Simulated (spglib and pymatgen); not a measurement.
```cif
data_Pd4Sn8Yb4
_chemical_formula_sum 'Yb4 Sn8 Pd4'
_space_group_name_H-M_alt 'Cmcm'
_space_group_IT_number 63
_space_group_name_Hall '-C 2c 2'
_cell_length_a 4.44161
_cell_length_b 11.10797
_cell_length_c 7.55748
_cell_angle_alpha 90.000
_cell_angle_beta 90.000
_cell_angle_gamma 90.000
loop_
_atom_site_label
_atom_site_type_symbol
_atom_site_symmetry_multiplicity
_atom_site_Wyckoff_symbol
_atom_site_fract_x
_atom_site_fract_y
_atom_site_fract_z
_atom_site_occupancy
Yb1 Yb 4 c 0.00000 0.42888 0.25000 1
Sn1 Sn 8 f 0.00000 0.14002 0.04361 1
Pd1 Pd 4 c 0.00000 0.70253 0.25000 1
```

Question: Compute the powder pattern for Fe Kα radiation (λ = 1.93735 Å).

Answer: Simulated powder pattern, Fe Kα, λ = 1.93735 Å (kinematic, ideal powder, no thermal factors, no anomalous dispersion; the 30 strongest lines at most, above 1 %, up to 2θ = 90°):

```
2θ (°)  I/Imax (%)    hkl
------  ----------  -----
27.17          1.7  (110)
29.71          3.5  (002)
36.13          2.0  (022)
39.83           14  (130)
40.69          100  (112)
40.83           12  (040)
42.68           63  (131)
43.63           36  (041)
49.95           17  (023)
50.46           27  (132)
51.30          9.4  (042)
51.72           34  (200)
53.56           12  (113)
60.54          1.6  (151)
61.69           12  (004)
61.82          7.4  (133)
62.55          6.4  (043)
67.91          5.5  (240)
68.66          3.4  (114)
69.92           19  (241)
71.27          6.0  (062)
74.76           11  (223)
75.84          6.0  (242)
76.77           15  (153)
80.82           19  (170)
80.98          2.1  (063)
84.62           10  (204)
85.39          5.7  (243)
86.09          3.0  (115)
89.60          1.6  (330)
```

The structure is the DFT-relaxed one (GGA, GGA+U or r2SCAN) of Materials Project entry mp-16641. By spglib and pymatgen, symprec 0.01 Å.
